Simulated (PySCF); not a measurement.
Gas-phase reaction: SiI4 + HF + 2 H ⇌ 2 I2 + SiH3F

Method: PySCF energies (xtb for GFN2) plus ideal-gas RRHO corrections (1 bar). † marks an energy on the PBE0/def2-TZVP geometry and frequencies; other levels use their own. Open shells (unrestricted): H (multiplicity 2); the rest are closed-shell singlets. GFN2 has no spin-polarisation term. I: scalar-relativistic def2 core potential, no spin-orbit coupling.

LDA/def2-TZVP† gives ΔH°(298 K) = -265 kJ.

Q: What do PBE0/def2-SVP†, HF/def2-TZVP†, GFN2-xTB give?

A: PBE0/def2-SVP†: -239 kJ; HF/def2-TZVP†: -235 kJ; GFN2-xTB: -574 kJ. For scale, ΔH°(298 K) is -265 kJ at this level, -266 kJ at ωB97M-V/def2-TZVP†, and runs from -574 to -179 kJ over the 17 levels computed.
